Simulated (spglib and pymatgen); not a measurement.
# ScSnPt in P-62m

Space group P-62m (No. 189); a = 7.398 Å, b = 7.398 Å, c = 3.722 Å, α = 90.00°, β = 90.00°, γ = 120.00°

```json
[
 {"atom": "Sc", "site": "3g", "symmetry": "m2m", "x": "0.6047", "y": "0.6047", "z": "0.5000"},
 {"atom": "Sn", "site": "3f", "symmetry": "m2m", "x": "0.2707", "y": "0.2707", "z": "0.0000"},
 {"atom": "Pt", "site": "2c", "symmetry": "-6..", "x": "0.3333", "y": "0.6667", "z": "0.0000"},
 {"atom": "Pt", "site": "1b", "symmetry": "-62m", "x": "0.0000", "y": "0.0000", "z": "0.5000"}
]
```

Describe the stacking of atomic layers parallel to (100) and the surface mesh of an ideal cut.

Surface mesh 3.722 Å × 7.398 Å, angle 90.0°, area 27.53 Å². The stacking repeats (up to a lateral shift) every 6.407 Å. Layers (atoms within 0.1 Å grouped), per mesh:

| layer | height (Å) | atoms | gap to next (Å) |
|---|---|---|---|
| 1 | 0.00 | Sc Sn Pt | 1.73 |
| 2 | 1.73 | Sn | 0.40 |
| 3 | 2.14 | Pt | 0.40 |
| 4 | 2.53 | Sc | 1.34 |
| 5 | 3.87 | Sc | 0.40 |
| 6 | 4.27 | Pt | 0.40 |
| 7 | 4.67 | Sn | 1.73 |

Structure: Materials Project mp-1084775, relaxed with DFT. By spglib and pymatgen, symprec 0.01 Å.
